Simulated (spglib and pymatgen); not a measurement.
Space group I4/mmm (No. 139); a = b = 8.780 Å, c = 5.173 Å, α = β = γ = 90.00°

| atom | site | symmetry | x | y | z |
|---|---|---|---|---|---|
| Yb | 2a | 4/mmm | 0.0000 | 0.0000 | 0.0000 |
| Mn | 8f | ..2/m | 0.2500 | 0.2500 | 0.2500 |
| Al | 8i | m2m. | 0.0000 | 0.3318 | 0.0000 |
| Al | 8j | m2m. | 0.0000 | 0.2265 | 0.5000 |

All Mn atoms are moved by 0.15 Å along [100], the rest is kept.

**Question.** What space group results, and how do the sites split?

**Answer.** Orthorhombic, point group mm2 (order 4, from 16), Pearson symbol oI26. (No energy is implied.) Sites in one of the equivalent settings:

Space group Imm2 (No. 44); a = 5.173 Å, b = c = 8.780 Å, α = β = γ = 90.00°

```csv
atom,site,symmetry,x,y,z
Yb,2a,mm2,0.0000,0.0000,0.0000
Mn,8e,1,0.2500,0.2500,0.2671
Al,4d,m..,0.0000,0.3318,0.0000
Al,2a,mm2,0.0000,0.0000,0.6682
Al,2a,mm2,0.0000,0.0000,0.3318
Al,4d,m..,0.5000,0.2265,0.0000
Al,2b,mm2,0.5000,0.0000,0.2265
Al,2b,mm2,0.0000,0.5000,0.2735
```

The structure is the DFT-relaxed one (GGA, GGA+U or r2SCAN) of Materials Project entry mp-1104855. (spglib and pymatgen; tolerance 0.01 Å.)
